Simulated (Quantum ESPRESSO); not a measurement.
**ScCo: which magnetic order is lowest**

Does ScCo prefer parallel or opposed moments, or none?

Main program and level: Quantum ESPRESSO 7.5; PBEsol; plane waves with GBRV 1.5 PBEsol potentials, no spin-orbit coupling.

### 1. The starting structure

It takes space group Pm-3m (No. 221, cubic). The conventional cell has a = 3.145 Å, b = 3.145 Å, c = 3.145 Å, α = 90.00°, β = 90.00°, γ = 90.00°. Sc has 8 Co at 2.72 Å nearest. Co has 8 Sc at 2.72 Å nearest. Farther neighbours are not listed.

The cell comes from the Crystallography Open Database.

### 2. Run 1 (ferro +)

The signs are those of the starting moments on the seeded atoms, the atoms that are given a moment.

ASE passes magmoms on as starting_magnetization. pw.x reads values of 1 or more as Bohr magnetons; where all are smaller, it reads them as fractions of the valence charge.

Input file pw.py:

```python
from ase import Atoms
from ase.calculators.espresso import Espresso, EspressoProfile

atoms = Atoms(['Sc', 'Co'],
    cell=[[3.145, 0.0, 0.0],
         [0.0, 3.145, 0.0],
         [0.0, 0.0, 3.145]],
    scaled_positions=[[0.5, 0.5, 0.5],
         [0.0, 0.0, 0.0]],
    pbc=True,
    magmoms=[0.0, 2.0])
input_data = {
    'control': {'calculation': 'scf', 'prefix': 'pwscf', 'outdir': './tmp', 'disk_io': 'nowf'},
    'system': {'ecutwfc': 40.0, 'ecutrho': 280.0, 'nbnd': 22, 'occupations': 'smearing', 'smearing': 'fd', 'degauss': 0.00999582, 'nspin': 2},
    'electrons': {'conv_thr': 4e-09, 'electron_maxstep': 150, 'mixing_beta': 0.3},
}
atoms.calc = Espresso(
    profile=EspressoProfile(command='mpirun -n 2 pw.x -nk 2', pseudo_dir='pseudo'),
    pseudopotentials={'Co': 'co_pbesol_v1.2.uspp.F.UPF', 'Sc': 'sc_pbesol_v1.uspp.F.UPF'},
    input_data=input_data,
    kpts=(8, 8, 8),
    koffset=(0, 0, 0))
atoms.get_potential_energy()
energy = atoms.calc.results['free_energy']
print(f'free energy: {energy:.6f} eV')
print('site moments (muB):', atoms.get_magnetic_moments().round(3))
```

Input file espresso.pwi:

```
&CONTROL
   calculation      = 'scf'
   outdir           = './tmp'
   prefix           = 'pwscf'
   disk_io          = 'nowf'
   pseudo_dir       = 'pseudo'
/
&SYSTEM
   nbnd             = 22
   ecutwfc          = 40.0
   ecutrho          = 280.0
   occupations      = 'smearing'
   degauss          = 0.00999582
   smearing         = 'fd'
   nspin            = 2
   starting_magnetization(1) = 0.0
   starting_magnetization(2) = 2.0
   ntyp             = 2
   nat              = 2
   ibrav            = 0
/
&ELECTRONS
   electron_maxstep = 150
   conv_thr         = 4e-09
   mixing_beta      = 0.3
/
&IONS
/
&CELL
/
&FCP
/
&RISM
/
ATOMIC_SPECIES
Sc  44.955908 sc_pbesol_v1.uspp.F.UPF
Co  58.933194 co_pbesol_v1.2.uspp.F.UPF

K_POINTS automatic
8 8 8  0 0 0

CELL_PARAMETERS angstrom
3.14500000000000 0.00000000000000 0.00000000000000
0.00000000000000 3.14500000000000 0.00000000000000
0.00000000000000 0.00000000000000 3.14500000000000

ATOMIC_POSITIONS angstrom
Sc  1.5725000000 1.5725000000 1.5725000000  
Co  0.0000000000 0.0000000000 0.0000000000
```

On the command line:

```console
$ OMP_NUM_THREADS=1 python3 pw.py > pw.log
```

The log of the run:

```text
free energy: -5341.105092 eV
site moments (muB): [-0.057  0.252]

--- espresso.pwo ---
Program PWSCF v.7.5 starts

Warning: card &CELL ignored
Warning: card &FCP ignored
Warning: card &RISM ignored

     Message from routine setup:
     using ibrav=0 with symmetry is DISCOURAGED, use correct ibrav instead

     K-points division:     npool     =       2
     Subspace diagonalization in iterative solution of the eigenvalue problem:

     G-vector sticks info
     --------------------
     sticks:   dense  smooth     PW     G-vecs:    dense   smooth      PW
     Sum         793     437    145                16663     7123    1357

     Using Slab Decomposition

     bravais-lattice index     =            0
     lattice parameter (alat)  =       5.9432  a.u.
     unit-cell volume          =     209.9223 (a.u.)^3
     number of atoms/cell      =            2
     number of atomic types    =            2
     number of electrons       =        28.00
     number of Kohn-Sham states=           22
     kinetic-energy cutoff     =      40.0000  Ry
     charge density cutoff     =     280.0000  Ry
     scf convergence threshold =      4.0E-09
     mixing beta               =       0.3000
     number of iterations used =            8  plain     mixing
     Exchange-correlation= SLA  PW   PSX  PSC
                           (   1   4  10   8   0   0   0)

     celldm(1)=   5.943189  celldm(2)=   0.000000  celldm(3)=   0.000000
     celldm(4)=   0.000000  celldm(5)=   0.000000  celldm(6)=   0.000000

     crystal axes: (cart. coord. in units of alat)
               a(1) = (   1.000000   0.000000   0.000000 )
               a(2) = (   0.000000   1.000000   0.000000 )
               a(3) = (   0.000000   0.000000   1.000000 )

     reciprocal axes: (cart. coord. in units 2 pi/alat)
               b(1) = (  1.000000  0.000000  0.000000 )
               b(2) = (  0.000000  1.000000  0.000000 )
               b(3) = (  0.000000  0.000000  1.000000 )

     PseudoPot. # 1 for Sc read from file:
     sc_pbesol_v1.uspp.F.UPF
     Pseudo is Ultrasoft + core correction, Zval = 11.0
     Generated by new atomic code, or converted to UPF format
     Using radial grid of  849 points,  6 beta functions with:
                l(1) =   0
                l(2) =   0
                l(3) =   1
                l(4) =   1
                l(5) =   2
                l(6) =   2
     Q(r) pseudized with  6 coefficients,  rinner =    1.200   1.200   1.200
                                                       1.200   1.200

     PseudoPot. # 2 for Co read from file:
     co_pbesol_v1.2.uspp.F.UPF
     Pseudo is Ultrasoft + core correction, Zval = 17.0
     Generated by new atomic code, or converted to UPF format
     Using radial grid of  863 points,  6 beta functions with:
                l(1) =   0
                l(2) =   0
                l(3) =   1
                l(4) =   1
                l(5) =   2
                l(6) =   2
     Q(r) pseudized with  8 coefficients,  rinner =    1.200   1.200   1.200
                                                       1.200   1.200

     atomic species   valence    mass     pseudopotential
     Sc               11.00    44.95591     Sc( 1.00)
     Co               17.00    58.93319     Co( 1.00)

     Starting magnetic structure
     atomic species   magnetization
     Sc              0.000
     Co              0.118

     48 Sym. Ops., with inversion, found

   Cartesian axes

     site n.     atom                  positions (alat units)
         1        Sc     tau(   1) = (   0.5000000   0.5000000   0.5000000  )
         2        Co     tau(   2) = (   0.0000000   0.0000000   0.0000000  )

     number of k points=    35  Fermi-Dirac smearing, width (Ry)=  0.0100
                       cart. coord. in units 2pi/alat
        k(    1) = (   0.0000000   0.0000000   0.0000000), wk =   0.0019531
        k(    2) = (   0.0000000   0.0000000   0.1250000), wk =   0.0117188
        k(    3) = (   0.0000000   0.0000000   0.2500000), wk =   0.0117188
        k(    4) = (   0.0000000   0.0000000   0.3750000), wk =   0.0117188
        k(    5) = (   0.0000000   0.0000000  -0.5000000), wk =   0.0058594
        [... 30 further k-points ...]

     Dense  grid:    16663 G-vectors     FFT dimensions: (  32,  32,  32)

     Smooth grid:     7123 G-vectors     FFT dimensions: (  24,  24,  24)

     Check: negative core charge=   -0.000029
     Generating pointlists ...
     new r_m :   0.3572 (alat units)  2.1231 (a.u.) for type    1
     new r_m :   0.3572 (alat units)  2.1231 (a.u.) for type    2

     Initial potential from superposition of free atoms

     starting charge      26.9977, renormalised to      28.0000
     Starting wfcs are   26 randomized atomic wfcs

     Self-consistent Calculation

     iteration #  1     ecut=    40.00 Ry     beta= 0.30
     Davidson diagonalization with overlap
     ethr =  1.00E-02,  avg # of iterations =  2.2

     total energy              =    -386.39652315 Ry
     estimated scf accuracy    <      15.83497624 Ry

     total magnetization       =     0.49 Bohr mag/cell
     absolute magnetization    =     1.21 Bohr mag/cell

     iteration #  2     ecut=    40.00 Ry     beta= 0.30
     Davidson diagonalization with overlap
     ethr =  1.00E-02,  avg # of iterations =  3.2

     total energy              =    -392.75639687 Ry
     estimated scf accuracy    <      16.83872304 Ry

     total magnetization       =     0.03 Bohr mag/cell
     absolute magnetization    =     0.10 Bohr mag/cell

     iteration #  3     ecut=    40.00 Ry     beta= 0.30
     Davidson diagonalization with overlap
     ethr =  1.00E-02,  avg # of iterations =  2.0

     total energy              =    -392.81626978 Ry
     estimated scf accuracy    <       5.29060371 Ry

     total magnetization       =     0.05 Bohr mag/cell
     absolute magnetization    =     0.22 Bohr mag/cell

     [... further iterations left out ...]

     iteration # 24     ecut=    40.00 Ry     beta= 0.30
     Davidson diagonalization with overlap
     ethr =  3.09E-09,  avg # of iterations =  3.9

     total energy              =    -392.56401260 Ry
     estimated scf accuracy    <       0.00000006 Ry

     total magnetization       =     0.13 Bohr mag/cell
     absolute magnetization    =     0.35 Bohr mag/cell

     iteration # 25     ecut=    40.00 Ry     beta= 0.30
     Davidson diagonalization with overlap
     ethr =  2.27E-10,  avg # of iterations =  4.1

     total energy              =    -392.56401673 Ry
     estimated scf accuracy    <       0.00000002 Ry

     total magnetization       =     0.13 Bohr mag/cell
     absolute magnetization    =     0.37 Bohr mag/cell

     iteration # 26     ecut=    40.00 Ry     beta= 0.30
     Davidson diagonalization with overlap
     ethr =  5.74E-11,  avg # of iterations =  3.8

     total energy              =    -392.56401572 Ry
     estimated scf accuracy    <       0.00000002 Ry

     total magnetization       =     0.13 Bohr mag/cell
     absolute magnetization    =     0.36 Bohr mag/cell

     iteration # 27     ecut=    40.00 Ry     beta= 0.30
     Davidson diagonalization with overlap
     ethr =  5.74E-11,  avg # of iterations =  4.3

     Magnetic moment per site  (integrated on atomic sphere of radius R)
     atom   1 (R=0.357)  charge=  9.1246  magn= -0.0572
     atom   2 (R=0.357)  charge= 16.0672  magn=  0.2525

     End of self-consistent calculation

     [... lines left out ...]
     the Fermi energy is    13.5525 ev

!    total energy              =    -392.56401792 Ry
     estimated scf accuracy    <          9.5E-10 Ry
     smearing contrib. (-TS)   =      -0.00587746 Ry
     internal energy E=F+TS    =    -392.55814045 Ry

     The total energy is F=E-TS. E is the sum of the following terms:
     one-electron contribution =    -225.69298488 Ry
     hartree contribution      =     124.87945696 Ry
     xc contribution           =     -45.54411266 Ry
     ewald contribution        =    -246.20049987 Ry

     total magnetization       =     0.14 Bohr mag/cell
     absolute magnetization    =     0.38 Bohr mag/cell

     convergence has been achieved in  27 iterations

=------------------------------------------------------------------------------=
   JOB DONE.
=------------------------------------------------------------------------------=
```

It took 17 s on 2 MPI ranks of Intel Xeon 6975P-C (Granite Rapids), shared host; peak memory 0.28 GiB.

Spin moment in the atom's sphere by atom:

```tsv
atom	spin moment in the atom's sphere (μB)
Sc1	-0.057
Co2	0.253
```

Read from the output:

| Quantity | Value |
| --- | --- |
| smearing term TS | 0.07997 eV |
| magnetization | 0.136 μB |
| absolute magnetization | 0.377 μB |
| final state | ferromagnetic |

### 3. Run 2, typed as antiferro q=(0,1/2,1/2) +−

The cell is doubled to 4 atoms to hold this order. The wavevector q is in fractions of the reciprocal vectors of the crystal's primitive cell, as the cells of these inputs are built from it; moments change sign between cells as cos(2π q·R).

Input file pw.py:

```python
from ase import Atoms
from ase.calculators.espresso import Espresso, EspressoProfile

atoms = Atoms(['Sc', 'Sc', 'Co', 'Co'],
    cell=[[3.145, 0.0, 0.0],
         [0.0, 6.29, 0.0],
         [0.0, 3.145, 3.145]],
    scaled_positions=[[0.5, 0.0, 0.5],
         [0.5, 0.5, 0.5],
         [0.0, 0.0, 0.0],
         [0.0, 0.5, 0.0]],
    pbc=True,
    magmoms=[0.0, 0.0, 2.0, -2.0])
input_data = {
    'control': {'calculation': 'scf', 'prefix': 'pwscf', 'outdir': './tmp', 'disk_io': 'nowf'},
    'system': {'ecutwfc': 40.0, 'ecutrho': 280.0, 'nbnd': 37, 'occupations': 'smearing', 'smearing': 'fd', 'degauss': 0.00999582, 'nspin': 2},
    'electrons': {'conv_thr': 8e-09, 'electron_maxstep': 150, 'mixing_beta': 0.3},
}
atoms.calc = Espresso(
    profile=EspressoProfile(command='mpirun -n 2 pw.x -nk 2', pseudo_dir='pseudo'),
    pseudopotentials={'Co': 'co_pbesol_v1.2.uspp.F.UPF', 'Sc': 'sc_pbesol_v1.uspp.F.UPF'},
    input_data=input_data,
    kpts=(8, 4, 8),
    koffset=(0, 0, 0))
atoms.get_potential_energy()
energy = atoms.calc.results['free_energy']
print(f'free energy: {energy:.6f} eV')
print('site moments (muB):', atoms.get_magnetic_moments().round(3))
```

On the command line:

```console
$ OMP_NUM_THREADS=1 python3 pw.py > pw.log
```

The log of the run:

```text
[banner, memory and clock lines left out]
free energy: -10682.209558 eV
site moments (muB): [ 0.     0.    -0.002 -0.001]

--- espresso.pwo ---
Program PWSCF v.7.5 starts

Warning: card &CELL ignored
Warning: card &FCP ignored
Warning: card &RISM ignored

     Message from routine setup:
     using ibrav=0 with symmetry is DISCOURAGED, use correct ibrav instead

     bravais-lattice index     =            0
     lattice parameter (alat)  =       5.9432  a.u.
     unit-cell volume          =     419.8446 (a.u.)^3
     number of atoms/cell      =            4
     number of atomic types    =            3
     number of electrons       =        56.00
     number of Kohn-Sham states=           37
     kinetic-energy cutoff     =      40.0000  Ry
     charge density cutoff     =     280.0000  Ry
     scf convergence threshold =      8.0E-09
     mixing beta               =       0.3000
     number of iterations used =            8  plain     mixing
     Exchange-correlation= SLA  PW   PSX  PSC
                           (   1   4  10   8   0   0   0)

     celldm(1)=   5.943189  celldm(2)=   0.000000  celldm(3)=   0.000000
     celldm(4)=   0.000000  celldm(5)=   0.000000  celldm(6)=   0.000000

     crystal axes: (cart. coord. in units of alat)
               a(1) = (   1.000000   0.000000   0.000000 )
               a(2) = (   0.000000   2.000000   0.000000 )
               a(3) = (   0.000000   1.000000   1.000000 )

     reciprocal axes: (cart. coord. in units 2 pi/alat)
               b(1) = (  1.000000  0.000000  0.000000 )
               b(2) = (  0.000000  0.500000 -0.500000 )
               b(3) = (  0.000000  0.000000  1.000000 )

     PseudoPot. # 1 for Sc read from file:
     sc_pbesol_v1.uspp.F.UPF
     Pseudo is Ultrasoft + core correction, Zval = 11.0

     PseudoPot. # 2 for Co read from file:
     co_pbesol_v1.2.uspp.F.UPF
     Pseudo is Ultrasoft + core correction, Zval = 17.0

     PseudoPot. # 3 for Co read from file:
     co_pbesol_v1.2.uspp.F.UPF
     Pseudo is Ultrasoft + core correction, Zval = 17.0

     atomic species   valence    mass     pseudopotential
     Sc               11.00    44.95591     Sc( 1.00)
     Co               17.00    58.93319     Co( 1.00)
     Co1              17.00    58.93319     Co( 1.00)

     Starting magnetic structure
     atomic species   magnetization
     Sc              0.000
     Co              0.118
     Co1            -0.118

     16 Sym. Ops., with inversion, found

   Cartesian axes

     site n.     atom                  positions (alat units)
         1        Sc     tau(   1) = (   0.5000000   0.5000000   0.5000000  )
         2        Sc     tau(   2) = (   0.5000000   1.5000000   0.5000000  )
         3        Co     tau(   3) = (   0.0000000   0.0000000   0.0000000  )
         4        Co1    tau(   4) = (   0.0000000   1.0000000   0.0000000  )

     number of k points=    45  Fermi-Dirac smearing, width (Ry)=  0.0100
                       cart. coord. in units 2pi/alat
        k(    1) = (   0.0000000   0.0000000   0.0000000), wk =   0.0039062
        k(    2) = (   0.0000000   0.0000000   0.1250000), wk =   0.0156250
        k(    3) = (   0.0000000   0.0000000   0.2500000), wk =   0.0156250
        k(    4) = (   0.0000000   0.0000000   0.3750000), wk =   0.0156250
        k(    5) = (   0.0000000   0.0000000  -0.5000000), wk =   0.0039062
        [... 40 further k-points ...]

     Dense  grid:    33315 G-vectors     FFT dimensions: (  32,  64,  45)

     Smooth grid:    14307 G-vectors     FFT dimensions: (  24,  48,  36)

     Check: negative core charge=   -0.000029
     Generating pointlists ...
     new r_m :   0.3572 (alat units)  2.1231 (a.u.) for type    1
     new r_m :   0.3572 (alat units)  2.1231 (a.u.) for type    2
     new r_m :   0.3572 (alat units)  2.1231 (a.u.) for type    3

     Initial potential from superposition of free atoms

     starting charge      53.9955, renormalised to      56.0000
     Starting wfcs are   52 randomized atomic wfcs

     Self-consistent Calculation

     iteration #  1     ecut=    40.00 Ry     beta= 0.30
     Davidson diagonalization with overlap
     ethr =  1.00E-02,  avg # of iterations =  2.1

     total energy              =    -772.60113968 Ry
     estimated scf accuracy    <      32.01879657 Ry

     total magnetization       =     0.00 Bohr mag/cell
     absolute magnetization    =     2.15 Bohr mag/cell

     iteration #  2     ecut=    40.00 Ry     beta= 0.30
     Davidson diagonalization with overlap
     ethr =  1.00E-02,  avg # of iterations =  4.6

     total energy              =    -785.54877559 Ry
     estimated scf accuracy    <      33.88627349 Ry

     total magnetization       =     0.00 Bohr mag/cell
     absolute magnetization    =     0.16 Bohr mag/cell

     [... further iterations left out ...]

     iteration # 31     ecut=    40.00 Ry     beta= 0.30
     Davidson diagonalization with overlap
     ethr =  8.99E-11,  avg # of iterations =  4.2

     total energy              =    -785.12798983 Ry
     estimated scf accuracy    <       0.00000001 Ry

     total magnetization       =    -0.00 Bohr mag/cell
     absolute magnetization    =     0.00 Bohr mag/cell

     iteration # 32     ecut=    40.00 Ry     beta= 0.30
     Davidson diagonalization with overlap
     ethr =  1.84E-11,  avg # of iterations =  3.5

     Magnetic moment per site  (integrated on atomic sphere of radius R)
     atom   1 (R=0.357)  charge=  9.1238  magn=  0.0004
     atom   2 (R=0.357)  charge=  9.1238  magn=  0.0004
     atom   3 (R=0.357)  charge= 16.0669  magn= -0.0020
     atom   4 (R=0.357)  charge= 16.0669  magn= -0.0014

     End of self-consistent calculation

     [... lines left out ...]
     the Fermi energy is    13.5647 ev

!    total energy              =    -785.12798985 Ry
     estimated scf accuracy    <          3.4E-09 Ry
     smearing contrib. (-TS)   =      -0.01219265 Ry
     internal energy E=F+TS    =    -785.11579720 Ry

     The total energy is F=E-TS. E is the sum of the following terms:
     one-electron contribution =    -451.39193815 Ry
     hartree contribution      =     249.76141622 Ry
     xc contribution           =     -91.08427554 Ry
     ewald contribution        =    -492.40099974 Ry

     total magnetization       =    -0.00 Bohr mag/cell
     absolute magnetization    =     0.00 Bohr mag/cell

     convergence has been achieved in  32 iterations
```

The job ended after 1.7 min (2 MPI ranks; peak memory 0.43 GiB; 3.4 min of CPU time).

Spin moment in the atom's sphere by atom:

```tsv
atom	spin moment in the atom's sphere (μB)
Sc1	0.0004
Sc2	0.0004
Co3	-0.0020
Co4	-0.0014
```

Read from the output:

```
smearing term TS       : 0.1659 eV
magnetization          : 0 μB
absolute magnetization : 0 μB
final state            : non-magnetic
```

(Part 1 of 2 ends here.)

[Logs and program files are shortened in this print: banners, set-up blocks, solver, clock and traceback lines can be left out without a mark of their own.]

[Logs are printed without paths, hosts, clocks, repeated set-up lines and the standing remarks that a program may print on its own settings, such as how far it seeks lower states.]

[Hosts, paths, dates, database ids (printed as entryN), source tags and the programs' standing remarks are cut or masked in the printed files.]

[Where a cell is said to come from a database of computed structures, the database is the Materials Project.]
